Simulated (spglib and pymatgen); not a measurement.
Rb2LiVS4 in Fddd

```cif
data_Li8Rb16S32V8
_chemical_formula_sum 'Rb16 Li8 V8 S32'
_space_group_name_H-M_alt 'Fddd :1'
_space_group_IT_number 70
_space_group_name_Hall 'F 2 2 -1d'
_cell_length_a 5.89337
_cell_length_b 13.44359
_cell_length_c 23.68033
_cell_angle_alpha 90.000
_cell_angle_beta 90.000
_cell_angle_gamma 90.000
loop_
_atom_site_label
_atom_site_type_symbol
_atom_site_symmetry_multiplicity
_atom_site_Wyckoff_symbol
_atom_site_fract_x
_atom_site_fract_y
_atom_site_fract_z
_atom_site_occupancy
Rb1 Rb 16 g 0.00000 0.00000 0.32168 1
Li1 Li 8 a 0.00000 0.00000 0.00000 1
V1 V 8 b 0.50000 0.50000 0.50000 1
S1 S 32 h 0.28583 0.09308 0.05211 1
```

Task: Do the factor-group analysis of the Γ-point phonons.

Result: Point group mmm, 16 atoms in the primitive cell, 48 modes. Γ = 4Ag + 6B1g + 7B2g + 7B3g + 4Au + 6B1u + 7B2u + 7B3u. Acoustic: B1u + B2u + B3u. IR active: 5B1u + 6B2u + 6B3u. Raman active: 4Ag + 6B1g + 7B2g + 7B3g. Silent: 4Au. (Labels as in phonopy's character tables, standard setting.)

Coordinates from mp-558815 of the Materials Project (computed, not measured). (spglib and pymatgen; tolerance 0.01 Å.)
